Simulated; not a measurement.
DFT, PBE, plane waves, the program's default PAW files: TiH, long cell, atoms displaced (from the phase in space group 225, mp-1060435) (H17Ti17), 34 atoms. Basis and mesh were picked for this test and aren't claimed converged.

cell: 2.96, 2.96, 50.24 Å; 60, 60, 60°
distance to the nearest atom: 1.97 to 2.08 Å
task: single point
k mesh: 6×6×1
hamiltonian.xc: pbe
kind of files: paw
scf.occupations.method: fermi_dirac
scf.occupations.width: 0.05 eV
scf.initial_density.chi_scale: 0.1
output.forces: true
binding of workers (--pin): off
k-point pools (--kpoint-pools): 1
memory maximum (--max-ram): 8GiB
accuracy: medium (default)
basis.precision: auto (default)
basis.xc_grid: 2 (default)
scf.eigensolver.kind: auto (default)
scf.convergence.dr2_threshold: 3.10261e-07 (default)
scf.lower_state_search: light (default)
k-points after symmetry: 20
bands at the start: 145
electrons: 221
plane waves at Γ: 5951
cutoff (eV): 420
FFT grid: 20×20×360
symmetry operations: 1

Settings of this run: scf.mixing.algorithm = auto, scf.mixing.preconditioner = local_kerker; 4 threads.

| iteration | dr2 (eV) | Hψ |
|---|---|---|
| 1 | 1.63e2 | 11395 |
| 2 | 8.65e4 | 38579 |
| 3 | 3.10e3 | 15078 |
| 4 | 2.95e3 | 11102 |
| 5 | 1.69e3 | 5324 |
| 6 | 2.54e2 | 5933 |
| 7 | 3.35e3 | 10951 |
| 8 | 1.70e3 | 7413 |
| 9 | 1.96e3 | 3884 |
| 10 | 1.41e2 | 6357 |
| 11 | 2.06e1 | 3988 |
| 12 | 6.31e1 | 4000 |
| 13 | 6.05e1 | 3376 |
| 14 | 1.83e2 | 3323 |
| … | … | … |
| 29 | 3.20e-2 | 2725 |
| 30 | 6.29e-2 | 2839 |
| 31 | 5.03e-2 | 2720 |
| 32 | 9.64e-3 | 2732 |
| 33 | 2.28e-3 | 2875 |
| 34 | 3.13e-3 | 2856 |
| 35 | 1.17e-1 | 2722 |
| 36 | 6.11e-3 | 2808 |
| … | … | … |
| 49 | 2.32e-6 | 2727 |
| 50 | 9.49e-6 | 2791 |
| 51 | 1.97e-6 | 2801 |
| 52 | 5.89e-7 | 2731 |
| 53 | 2.20e-6 | 2782 |
| 54 | 5.26e-6 | 2725 |
| 55 | 5.30e-7 | 2738 |
| 56 | 4.87e-8 | 17778 |

It converged after 56 SCF iterations (all cycles of the run, searches included).

Problem. Which change of one setting makes this cycle converge in far fewer steps?

Solution. This is not unique; one that fits is scf.mixing.preconditioner = auto (default) (9 SCF iterations (all cycles of the run, searches included)) or scf.mixing.preconditioner = ldos (10 SCF iterations (all cycles of the run, searches included)), all else kept. The other changes of this size gave: scf.mixing.preconditioner = kerker (18); scf.mixing.preconditioner = kerker_dos (18); scf.mixing.preconditioner = none (77); scf.mixing.preconditioner = resta (77). The first change moves the result by: energy under 0.001 meV/atom, forces (largest component) 0.059 meV/Å. Counts are of single runs.

Keys are those of the program.
